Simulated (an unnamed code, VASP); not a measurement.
**SnH2C: VASP beside the unnamed code**

Wanted: the spread between two codes on one cell, functional and k mesh. Of the first pair: The structure shown is the start of the unnamed-code relaxation below; VASP solves that cell, so the two are compared at the walk's first step.

Main program and level: unnamed code; plane waves, with VASP 6.6.1 beside it; PBE.

## (1) The structure

The cell holds 4 atoms: 1 C, 1 Sn and 2 H. Its edges and angles: a = 3.424 Å, b = 3.424 Å, c = 34.000 Å, α = 90.0°, β = 90.0°, γ = 120.0°. Vacuum lies along c.

## (2) the unnamed code: relaxation, PBE

The unnamed code runs on its PAW soft_1 files.

The two programs are compared at the cell with which this relaxation starts, whose forces are those of its first step.

Contents of input.yaml:

```yaml
crystal:
  lattice:
    - [3.4242377, 0.0, 0.0]
    - [-1.71211885, 2.9654768368, 0.0]
    - [0.0, 0.0, 34.0]
  atoms:
    - { symbol: C, position: [0.3333333333, 0.6666666667, 0.5196892157] }
    - { symbol: Sn, position: [0.6666666667, 0.3333333333, 0.4991313725] }
    - { symbol: H, position: [0.3333333333, 0.6666666667, 0.5502333334] }
    - { symbol: H, position: [0.6666666667, 0.3333333333, 0.4497666666] }
  periodic: [true, true, false]
kpoints:
  mp_grid: { grid: [9, 9, 1] }
hamiltonian:
  xc: pbe
  pseudopotentials: { kind: paw, paw: { folder: soft_1 } }
scf:
  occupations: { method: fermi_dirac, width: 0.02 }
relax:
  f_tol: 0.01
  max_steps: 100
  cell: {}
```

Command:

```bash
$ dft run input.yaml --threads 4 --pin off --max-ram 17510MiB --backend cpu --events-out ev --progress --plain --runs-dir out
```

Numbers of over 12 decimals in the logs are rounded to 6 here.

Output:

```text
Engine: dft, aarch64-unknown-linux-gnu
Pseudopotentials: kind: paw
Pseudopotential: C, paw, valence charge 4, recommended cutoff 420 eV (normal), soft_1/C.paw
Pseudopotential: Sn, paw, valence charge 14, recommended cutoff 420 eV (normal), soft_1/Sn.paw
Pseudopotential: H, paw, valence charge 1, recommended cutoff 420 eV (normal), soft_1/H.paw
Functional definition: PBE
  parameter kappa = 0.804
  parameter beta = 0.066725
  exchange = pbe_x(kappa = kappa, mu = beta*pi^2/3)
  correlation = pbe_c(beta = beta)
Crystal: 4 atoms, lattice volume = 345.253 Å³
Basis set: ecut = 420 eV, 6737 PW (Γ), exchange–correlation on 48×48×480 points (8 copies of the dense FFT grid, shifted against one another)
Bands: 14, of which v1, the nominal top of the filled ones, is band 10 counted from 1 (9 counted from 0)
Symmetry: 6 space group operations
Space group: P3m1 (ITA 156), of the structure as read, at distance tolerance 7.0e-5 Å
k-points: 12 of 81 (time reversal used)
Non-local potential: C, projectors of the file, l = 0: 2, l = 1: 2, l = 2: 1
Non-local potential: Sn, projectors of the file, l = 0: 2, l = 1: 2, l = 2: 2, l = 3: 1
Non-local potential: H, projectors of the file, l = 0: 2, l = 1: 1
PAW form: soft (Blöchl's): semilocal exchange-correlation on the pseudo side does not see the compensation charge
PAW one-centre angular grid: C, 110 points (default); XC on 64 Gauss nodes
PAW one-centre angular grid: Sn, 590 points (default); XC on 64 Gauss nodes
PAW one-centre angular grid: H, 110 points (default); XC on 64 Gauss nodes
Initial density: superposition of atomic densities (neutral atoms: chi_scale 0, normalization atom)
Initial wavefunctions: pseudopotential atomic-orbital guess
Functional: x = pbe(κ = 0.804, μ = 0.219515), c = pbe(β = 0.066725)
SCF iter   1: F=—  HF=-6308.557455 eV  |F-HF|=—  |Δ(HF+E_count)|=         —  Δρ=4.65e-2  dr2=1.07e1  ethr=3.10e-3  ⟨swp⟩=13.3  Hψ=1717  notcnv=0
preconditioner: auto → Resta (q_TF=auto, 1.697 Å⁻¹)  ε∞=1.2  [insulator: Δε(μ)=4.676 eV  Ē_g=18.857 eV  σ=0.020 eV  W_gap=1.00  n_scr=18 (ndim 8)  ℏωp=8.9 eV  f_vac=0.804  D(μ)=0.00/eV (n_scr^D=0)  ε∞_Penn≈1.2  vacuum switching on, ρ_ref=2.6e-2 e/Å³]
SCF iter   2: F=—  HF=-6305.937657 eV  |F-HF|=—  |Δ(HF+E_count)|=    2.62e0  Δρ=2.27e-2  dr2=2.64e0  ethr=3.10e-3  ⟨swp⟩=6.2  Hψ=690  notcnv=0
SCF iter   3: F=—  HF=-6305.446772 eV  |F-HF|=—  |Δ(HF+E_count)|=   4.91e-1  Δρ=8.44e-3  dr2=4.48e-1  ethr=3.10e-3  ⟨swp⟩=5.0  Hψ=544  notcnv=0
SCF iter   4: F=—  HF=-6305.352861 eV  |F-HF|=—  |Δ(HF+E_count)|=   9.39e-2  Δρ=3.89e-3  dr2=4.53e-2  ethr=2.24e-3  ⟨swp⟩=4.2  Hψ=408  notcnv=0
SCF iter   5: F=—  HF=-6305.344725 eV  |F-HF|=—  |Δ(HF+E_count)|=   8.14e-3  Δρ=9.96e-4  dr2=2.88e-3  ethr=2.26e-4  ⟨swp⟩=5.6  Hψ=445  notcnv=0
SCF iter   6: F=—  HF=-6305.344683 eV  |F-HF|=—  |Δ(HF+E_count)|=   4.22e-5  Δρ=2.43e-4  dr2=1.04e-4  ethr=1.44e-5  ⟨swp⟩=4.6  Hψ=419  notcnv=0
SCF iter   7: F=—  HF=-6305.344749 eV  |F-HF|=—  |Δ(HF+E_count)|=   6.66e-5  Δρ=5.40e-5  dr2=6.94e-6  ethr=5.18e-7  ⟨swp⟩=2.8  Hψ=332  notcnv=0
SCF iter   8: F=—  HF=-6305.344743 eV  |F-HF|=—  |Δ(HF+E_count)|=   6.07e-6  Δρ=9.40e-6  dr2=3.56e-7  ethr=3.47e-8  ⟨swp⟩=3.3  Hψ=342  notcnv=0
SCF iter   9: F=-6305.344743 eV  HF=-6305.344743 eV  |F-HF|=1.49e-8  |Δ(HF+E_count)|=   9.84e-8  Δρ=2.98e-6  dr2=2.17e-8  ethr=5.00e-10  ⟨swp⟩=7.2  Hψ=800  notcnv=0
SCF 1 converged in 9 iterations: F = -6305.344743 eV  dr2 = 2.17e-8
  greatest PAW one-centre occupation: 0.991 electrons in one spin orbital (limit 2), on the Sn atom at site 1 (counted from 0), in its partial waves of l = 2
relax step   1: F+E_penalty+E_count = -6305.34474318 eV  Δ(F+E_penalty+E_count) = +0.000e0 eV  max|allowed force component| = 2.264e0 eV/Å  Δτ_max = 0.0000 Å  P = +6.792 N/m  Ω = 345.253 Å³  fix = [c, alpha, beta]  reactions: c +0.000 N/m  (9 SCF iters, dr2 threshold 1.00e-7 eV, accepted)
[...]
relax step   6: F+E_penalty+E_count = -6305.63471430 eV  Δ(F+E_penalty+E_count) = -6.860e-3 eV  max|allowed force component| = 9.706e-3 eV/Å  Δτ_max = 0.0000 Å  P = +0.063 N/m  Ω = 382.180 Å³  fix = [c, alpha, beta]  reactions: c +0.000 N/m  stress off target by 6.32e-2 N/m on what of the cell is left free  SCF on the basis re-selected at this cell (its energy is not comparable with the rows above)  (8 SCF iters)
[...]
relax step   7: F+E_penalty+E_count = -6305.63470808 eV  Δ(F+E_penalty+E_count) = +6.211e-6 eV  max|allowed force component| = 1.452e-3 eV/Å  Δτ_max = 0.0015 Å  P = +0.007 N/m  Ω = 382.712 Å³  energy of the carried Pulay correction = -5.865e-5 eV  fix = [c, alpha, beta]  reactions: c +0.000 N/m  (5 SCF iters, dr2 threshold 5.55e-9 eV, accepted)
[...]
relax step   8: F+E_penalty+E_count = -6305.63477085 eV  Δ(F+E_penalty+E_count) = -6.277e-5 eV  max|allowed force component| = 1.400e-3 eV/Å  Δτ_max = 0.0000 Å  P = +0.007 N/m  Ω = 382.712 Å³  fix = [c, alpha, beta]  reactions: c +0.000 N/m  stress off target by 6.98e-3 N/m on what of the cell is left free  SCF on the basis re-selected at this cell (its energy is not comparable with the rows above)  (6 SCF iters)
basis re-selected at this cell: Δ(F+E_penalty+E_count) = -6.277e-5 eV, ΔP = +0.000 N/m vs the last step (what re-selecting the basis moved, of the pressure what is left beyond the Pulay correction that the steps carried, after the strain that the cell walked since its last selection, with what the two solves' SCF thresholds leave and, on support functions, any second-order correction that the steps lacked; it is no m [...]
SCF converged after 6 iterations
Free energy (F): -6305.634771 eV
Harris-Foulkes:  -6305.634771 eV  (|F-HF|=1.41e-8)
Internal energy: -6305.634771 eV  (E = F + TS)
E sigma→0 (E₀):  -6305.634771 eV
Fermi energy:    -3.828411 eV
--- Per-component energies (eV) ---
  E_band       = -352.284088
  E_kinetic    = 280.285743
  E_local      = -25717.947402  (includes V_loc(G=0)·N_el)
  E_nonlocal   = 169.696655
  E_hartree    = 12705.231988
  E_xc         = -189.169350
  E_vxc        = -159.283680  (∫ρ·V_xc dr)
  E_paw        = -4472.461341  (= ΣΔE_a)
  E_vpaw       = -335.497983  (= ΣTr[D̂ρ^β])
  E_aug_tail   = -0.001697  (compensation charges beyond the density's cutoff)
  E_ewald      = 10918.730633
  E_smearing   = -0.000000  (= −TS)
  E_closure    = -0.000000  (closes the sum)
  Σ components = -6305.634771   (vs F -6305.634771, Δ=0.00e0)
--- Forces (eV/Å), atoms counted from 1 ---
  atom   1  C      0.00000000     0.00000000    -0.00140038
  atom   2  Sn     0.00000000    -0.00000000     0.00081770
  atom   3  H      0.00000000    -0.00000000     0.00111749
  atom   4  H     -0.00000000     0.00000000    -0.00053552
  max |Σ_I F_I| component: 6.95e-7 eV/Å
--- 2D stress c σ (N/m, compression-positive) ---
        0.006976      -0.000000       0.000000
       -0.000000       0.006976       0.000000
        0.000000       0.000000       0.000000
  P = ½ c Tr σ = 0.0070 N/m
--- Relaxed structure (6 steps of the walk, 6 accepted, 2 SCFs on fresh bases) ---
  F+E_penalty+E_count = -6305.63477085 eV   max|allowed force component| = 1.400e-3 eV/Å   (the final SCF, on the basis selected at the relaxed cell)
  cell:  # Å, volume = 382.7115 Å³
    - [3.605214, 1.339490415889169e-17, 0]
    - [-1.802607, 3.122207, 0]
    - [0, 0, 34.0]
  atoms:
    - { symbol: C, position: [0.333333, 0.666667, 0.519142] }
    - { symbol: Sn, position: [0.666667, 0.333333, 0.499553] }
    - { symbol: H, position: [0.333333, 0.666667, 0.551542] }
    - { symbol: H, position: [0.666667, 0.333333, 0.448584] }
```

It took 15 s on 4 threads of Arm Neoverse V1, shared host; peak memory 0.57 GiB.

In the SCF lines HF is the Harris–Foulkes energy and dr2 the Hartree energy of the density residual, in eV; the loop may stop once dr2 is under the threshold and the program's other checks hold. Hψ counts applications of the Hamiltonian.

## (3) VASP: single point, PBE, start cell, pair 1

The same cell, functional, mesh and smearing now go to VASP, with its own data sets.

Lines of VASP's logs that name or quote its potential files are left out.

Contents of INCAR:

```
SYSTEM = SnH2C
PREC = Accurate
ENCUT = 520
EDIFF = 1E-06
NELM = 120
ISMEAR = -1
SIGMA = 0.02
LREAL = .FALSE.
ALGO = Normal
GGA = PE
NBANDS = 16
LORBIT = 11
LWAVE = .FALSE.
LCHARG = .FALSE.
ISIF = 2
LDIPOL = .TRUE.
IDIPOL = 3
DIPOL = 0.5 0.5 0.505
LVHAR = .TRUE.
LASPH = .TRUE.
GGA_COMPAT = .FALSE.
EFERMI = MIDGAP
NELMDL = -8
```

Contents of POSCAR:

```
SnH2C
1.0
    3.4242380000      0.0000000000      0.0000000000
   -1.7121190000      2.9654770000      0.0000000000
    0.0000000000      0.0000000000     34.0000000000
C Sn H
1 1 2
Direct
    0.3333333895      0.6666667791      0.5196892059
    0.6666666105      0.3333332209      0.4991313824
    0.3333333895      0.6666667791      0.5502333235
    0.6666666105      0.3333332209      0.4497666765
```

Contents of KPOINTS:

```
Automatic mesh
0
Gamma
9 9 1
0 0 0
```

The projector-augmented-wave data sets are C, Sn_d and H (PBE family, release 64).

Command:

```bash
$ mpirun -np 1 vasp_std
```

Output:

```text
[banner, memory and clock lines left out]
running    1 mpi-ranks, on    1 nodes
 distrk:  each k-point on    1 cores,    1 groups
 distr:  one band on    1 cores,    1 groups

 POSCAR found type information on POSCAR C SnH
 POSCAR found :  3 types and       4 ions
 LDA part: xc-table for (Slater+PW92), standard interpolation
 POSCAR, INCAR and KPOINTS ok, starting setup
 FFT: planning ... GRIDC
 FFT: planning ... GRID_SOFT
 FFT: planning ... GRID
 WAVECAR not read
 entering main loop
       N       E                     dE             d eps       ncg     rms          rms(c)
DAV:   1     0.110363836681E+03    0.11036E+03   -0.86002E+03   480   0.901E+02
DAV:   2    -0.607146891855E+01   -0.11644E+03   -0.10942E+03   464   0.209E+02
DAV:   3    -0.210703652514E+02   -0.14999E+02   -0.14919E+02   528   0.832E+01
DAV:   4    -0.215335381058E+02   -0.46317E+00   -0.46217E+00   512   0.173E+01
DAV:   5    -0.215474014760E+02   -0.13863E-01   -0.13862E-01   560   0.307E+00
DAV:   6    -0.215480442808E+02   -0.64280E-03   -0.64280E-03   584   0.613E-01
DAV:   7    -0.215480704967E+02   -0.26216E-04   -0.26216E-04   592   0.107E-01
DAV:   8    -0.215480706963E+02   -0.19963E-06   -0.19951E-06   536   0.998E-03    0.971E+00
DAV:   9    -0.184099070483E+02    0.31382E+01   -0.94787E+00   600   0.274E+01    0.428E+00
DAV:  10    -0.183116921981E+02    0.98215E-01   -0.15506E+00   544   0.645E+00    0.219E+00
DAV:  11    -0.182400657511E+02    0.71626E-01   -0.15886E-01   560   0.373E+00    0.662E-01
DAV:  12    -0.182165780647E+02    0.23488E-01   -0.35991E-02   528   0.138E+00    0.175E-01
DAV:  13    -0.182121855726E+02    0.43925E-02   -0.84886E-03   560   0.644E-01    0.117E-01
DAV:  14    -0.182096709019E+02    0.25147E-02   -0.19724E-03   568   0.310E-01    0.669E-02
[...]
DAV:  18    -0.182101417741E+02   -0.19285E-03   -0.77252E-05   440   0.372E-02    0.746E-03
DAV:  19    -0.182104619640E+02   -0.32019E-03   -0.24567E-05   464   0.288E-02    0.448E-03
DAV:  20    -0.182106949442E+02   -0.23298E-03   -0.17381E-05   472   0.159E-02    0.279E-03
DAV:  21    -0.182107767391E+02   -0.81795E-04   -0.36356E-06   496   0.113E-02    0.147E-03
DAV:  22    -0.182108259220E+02   -0.49183E-04   -0.20008E-06   424   0.508E-03    0.748E-04
DAV:  23    -0.182108441476E+02   -0.18226E-04   -0.75790E-07   376   0.383E-03    0.522E-04
DAV:  24    -0.182108526251E+02   -0.84774E-05   -0.27209E-07   392   0.171E-03    0.270E-04
DAV:  25    -0.182108534063E+02   -0.78124E-06   -0.18693E-08   408   0.832E-04
   1 F= -.18210853E+02 E0= -.18210853E+02  d E =0.000000E+00
```

(Part 1 of 2 ends here.)

[Lines on the potential files, build, host, timing and source positions are cut from VASP's logs without a mark.]

[Logs are printed without paths, hosts, clocks, repeated set-up lines and the standing remarks that a program may print on its own settings, such as how far it seeks lower states.]

[Hosts, paths, dates, database ids (printed as entryN), source tags and the programs' standing remarks are cut or masked in the printed files.]

[VASP runs that did not converge can be left out without a line of their own.]
